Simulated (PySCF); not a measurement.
Gas-phase reaction: 4 H₃SiCCH + 2 CH₃ ⇌ 4 H₂CSiH₂ + 3 C₂H₂ (acetylene)

Computed with PySCF and rigid-rotor harmonic-oscillator thermochemistry at 1 bar. † marks an energy on the PBE0/def2-TZVP geometry and frequencies; other levels use their own. MP2 and CCSD(T) freeze the core. 6-31G* has spherical d functions here. Open shells (unrestricted): CH₃ (multiplicity 2); the rest are closed-shell singlets. B3LYP is the form with VWN-RPA correlation. H₂CSiH₂: computed as isolated molecules; such fragments, hydroxides, amides, oligomers or adducts are transient or little studied in the gas. MP2 isn't extrapolated to the basis-set limit; its ΔH°(298 K) is 261.9 kJ in def2-SVP and 250.9 kJ in def2-TZVPP. CCSD(T) isn't extrapolated to the basis-set limit; its ΔH°(298 K) is 234.4 kJ in def2-SVP and 233.5 kJ in def2-TZVPP. The harmonic model lacks anharmonicity and excited electronic states, which grow with temperature; levels with a mode under 35 cm⁻¹ are left out.

```json
[
 {"level": "B3LYP/6-31G*", "ΔE electronic, kJ": "237", "ΔH°(298 K), kJ": "254", "ΔS°(298 K), J/K": "125", "ΔG°(1000 K), kJ": "132"},
 {"level": "CCSD(T)/def2-TZVPP†", "ΔE electronic, kJ": "214", "ΔH°(298 K), kJ": "234", "ΔS°(298 K), J/K": "119", "ΔG°(1000 K), kJ": "118"},
 {"level": "HF/6-31G*", "ΔE electronic, kJ": "464", "ΔH°(298 K), kJ": "488", "ΔS°(298 K), J/K": "112", "ΔG°(1000 K), kJ": "383"},
 {"level": "M06-2X/def2-TZVP†", "ΔE electronic, kJ": "221", "ΔH°(298 K), kJ": "240", "ΔS°(298 K), J/K": "119", "ΔG°(1000 K), kJ": "124"},
 {"level": "MP2/def2-SVP†", "ΔE electronic, kJ": "243", "ΔH°(298 K), kJ": "262", "ΔS°(298 K), J/K": "119", "ΔG°(1000 K), kJ": "146"},
 {"level": "MP2/def2-TZVPP†", "ΔE electronic, kJ": "232", "ΔH°(298 K), kJ": "251", "ΔS°(298 K), J/K": "119", "ΔG°(1000 K), kJ": "135"},
 {"level": "PBE/def2-SVP", "ΔE electronic, kJ": "165", "ΔH°(298 K), kJ": "184", "ΔS°(298 K), J/K": "121", "ΔG°(1000 K), kJ": "66"},
 {"level": "PBE/def2-TZVP†", "ΔE electronic, kJ": "169", "ΔH°(298 K), kJ": "188", "ΔS°(298 K), J/K": "119", "ΔG°(1000 K), kJ": "73"},
 {"level": "PBE0/def2-QZVP†", "ΔE electronic, kJ": "217", "ΔH°(298 K), kJ": "236", "ΔS°(298 K), J/K": "119", "ΔG°(1000 K), kJ": "120"},
 {"level": "LDA/def2-TZVP†", "ΔE electronic, kJ": "119", "ΔH°(298 K), kJ": "138", "ΔS°(298 K), J/K": "119", "ΔG°(1000 K), kJ": "22"}
]
```
ΔH° is lowest at LDA/def2-TZVP† and highest at HF/6-31G*. No reference value is set beside these.
